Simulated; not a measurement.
Excitons in KLaMgWO6 (F-43m).

Symmetry: F-43m, No. 216, cubic system. Conventional cell: a = 7.993 Å, b = 7.993 Å, c = 7.993 Å, α = 90.00°, β = 90.00°, γ = 90.00°. Nearest to K lie 12 O at 2.83 Å. Nearest to La lie 12 O at 2.83 Å. Nearest to Mg lie 6 O at 2.06 Å. W has 6 O at 1.94 Å nearest. Nearest to O lie 1 W at 1.94 Å and 1 Mg at 2.06 Å and 2 K at 2.83 Å and 2 La at 2.83 Å. Farther neighbours and most contacts between anions are not listed.

```yaml
crystal:
  lattice:
    - [0.00000, 3.99643, 3.99643]
    - [3.99643, 0.00000, 3.99643]
    - [3.99643, 3.99643, 0.00000]
  atoms:
    - { symbol: K, position: [0.75000, 0.75000, 0.75000] }
    - { symbol: La, position: [0.25000, 0.25000, 0.25000] }
    - { symbol: Mg, position: [0.00000, 0.00000, 0.00000] }
    - { symbol: W, position: [0.50000, 0.50000, 0.50000] }
    - { symbol: O, position: [0.74287, 0.25713, 0.25713] }
    - { symbol: O, position: [0.25713, 0.74287, 0.74287] }
    - { symbol: O, position: [0.74287, 0.74287, 0.25713] }
    - { symbol: O, position: [0.25713, 0.25713, 0.74287] }
    - { symbol: O, position: [0.25713, 0.74287, 0.25713] }
    - { symbol: O, position: [0.74287, 0.25713, 0.74287] }
```

The cell and positions are those that the Materials Project relaxed with its own functionals (PBE, PBE+U or r2SCAN), kept fixed. Spin-orbit coupling is left out unless a run names it.

A Bethe-Salpeter run (PBE orbitals; 8×8×8 mesh, bands v4 to c3, scissors 2.118 eV, screening to 110 eV, broadening 0.05 eV) has a direct gap of 4.69 eV among its transition levels and RPA ε∞ of 4.61.

**Question.** How strongly is the lowest exciton bound, is it bright, and where is the triplet?

The lowest singlet lies at 4.022 eV, 0.664 eV below the direct gap of 4.686 eV; all 8 listed states are dark or nearly so. Averaged over the axes and within the window, the tallest peak of ε₂ lies at 5.6 eV without the electron-hole interaction and at 5.0 eV with it (not always the same feature), and its height goes from 4.0 to 4.5; the share of the area under ε₂ that lies below the direct gap goes from 1 % (broadening alone) to 8 %. One cell of this mesh carries a screened Coulomb term of about 0.22 eV (Madelung constant of a cube times e² over ε∞ and the supercell's size), and the binding is 3.0 times that, so the term does not set it; only a second mesh can show it settled.

Limits: static screening, a rigid shift from a G0W0 run not at the basis limit; f levels unsure; no spin-orbit coupling.

The run (G0W0 and BSE, PBE, KLaMgWO6, 10 atoms, k-mesh 8×8×8, cutoff 420 eV, 87 empty bands, screening cutoff 110 eV, plasmon pole) took 1.7 min on 1 × NVIDIA H100 80GB HBM3 (shared by up to 6 runs) with 2 threads of AMD EPYC 7R13 (Zen 3), shared host.

[Paths, hosts, dates, memory and timing lines, banners, echoed tables and standing remarks are left out of the program output.]

[Logs are printed without paths, hosts, clocks, repeated set-up lines and the standing remarks that a program may print on its own settings, such as how far it seeks lower states.]

[Runs of the session that timed out or met a known fault of the program may be left out.]

[Cells called generated may have been cut or substituted from an entry of the Crystallography Open Database or the Materials Project.]

[Hosts, paths, dates, database ids (printed as entryN), source tags and the programs' standing remarks are cut or masked in the printed files.]
